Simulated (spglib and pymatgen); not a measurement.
```cif
data_Cl24Nb4Tl4
_chemical_formula_sum 'Nb4 Tl4 Cl24'
_space_group_name_H-M_alt 'C2/c'
_space_group_IT_number 15
_space_group_name_Hall '-C 2yc'
_cell_length_a 11.88295
_cell_length_b 6.24089
_cell_length_c 11.98323
_cell_angle_alpha 90.000
_cell_angle_beta 101.369
_cell_angle_gamma 90.000
loop_
_atom_site_label
_atom_site_type_symbol
_atom_site_symmetry_multiplicity
_atom_site_Wyckoff_symbol
_atom_site_fract_x
_atom_site_fract_y
_atom_site_fract_z
_atom_site_occupancy
Nb1 Nb 4 c 0.25000 0.25000 0.00000 1
Tl1 Tl 4 e 0.00000 0.07986 0.25000 1
Cl1 Cl 8 f 0.42159 0.09903 0.10629 1
Cl2 Cl 8 f 0.21189 0.40493 0.16994 1
Cl3 Cl 8 f 0.14549 0.06181 0.53096 1
```

Problem. Treat the ions as point charges Nb +5, Tl +1, Cl -1: what are the Madelung potentials and the lattice sum per formula unit?

Solution. Ewald energy -125.81 eV per NbTlCl6 (-12139 kJ/mol). Potentials: Nb (4c) -35.74 V, Tl (4e) -8.44 V, Cl (8f at 0.422, 0.099, 0.106) 10.34 V, Cl (8f at 0.212, 0.405, 0.170) 10.78 V, Cl (8f at 0.145, 0.062, 0.531) 11.12 V (zero of potential: the cell average). This is the point-charge term alone, without repulsion, polarisation or covalency.

The structure is the DFT-relaxed one (GGA, GGA+U or r2SCAN) of Materials Project entry mp-1209881. (spglib and pymatgen; tolerance 0.01 Å.)
